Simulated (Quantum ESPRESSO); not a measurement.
# NaGaH₈(NF₃)₂ (Fm-3m) under strain

```
GaNaF6H8N2
1.0
    0.00000     4.28564     4.28564
    4.28564     0.00000     4.28564
    4.28564     4.28564     0.00000
Na Ga H N F
1 1 8 2 6
Direct
  0.50000   0.50000   0.50000
  0.00000   0.00000   0.00000
  0.18075   0.18075   0.45776
  0.81925   0.81925   0.54224
  0.81925   0.54224   0.81925
  0.18075   0.45776   0.18075
  0.18075   0.18075   0.18075
  0.81925   0.81925   0.81925
  0.54224   0.81925   0.81925
  0.45776   0.18075   0.18075
  0.25000   0.25000   0.25000
  0.75000   0.75000   0.75000
  0.77574   0.22426   0.77574
  0.22426   0.77574   0.22426
  0.77574   0.22426   0.22426
  0.22426   0.77574   0.77574
  0.77574   0.77574   0.22426
  0.22426   0.22426   0.77574
```
The cell was made here from a computed Materials Project entry: atoms relaxed in the unchanged cell (PBE without dispersion, pw.x of a modified build of Quantum ESPRESSO, symmetry kept). The parent is NaGaH8(NF3)2 in Fm-3m; whether this form has been observed was not checked. Stability against distortions was not tested.

The last row's change in full: strained by +2 % along the cube axis and by -1 % across it, atoms relaxed (PBE, pw.x of Quantum ESPRESSO); the other rows go along the same path.

Method: field gradients by PBE PAW (JTH datasets; density from pw.x of Quantum ESPRESSO, gradients reconstructed from it by a script), 30 Ha, k-mesh 5×5×5 through Γ. Values are those of the named site's first atom. Cores are frozen. Against all-electron runs on small test molecules, this scheme's |Vzz| missed by −8 % on Ga, −3 to +1 % on H, under 1 % on N, −6 to +4 % (−29 % in KF) on F. Na had no test against all-electron runs.

| axial strain (%) | Vzz Na (a.u.) | Vzz Ga (a.u.) | Vzz F1 (a.u.) | Vzz F2 (a.u.) |
|---|---|---|---|---|
| -2 | -0.058 | -0.078 | 0.917 | 0.946 |
| 0 | 0.000 | 0.000 | 0.929 | 0.929 |
| +2 | 0.054 | 0.067 | 0.938 | 0.906 |

As single numbers, gradients under 0.02 a.u. lie near what cutoff and mesh leave (some 0.003 a.u. in our sweeps); these rows share cutoff and mesh counts, so their differences are steadier.
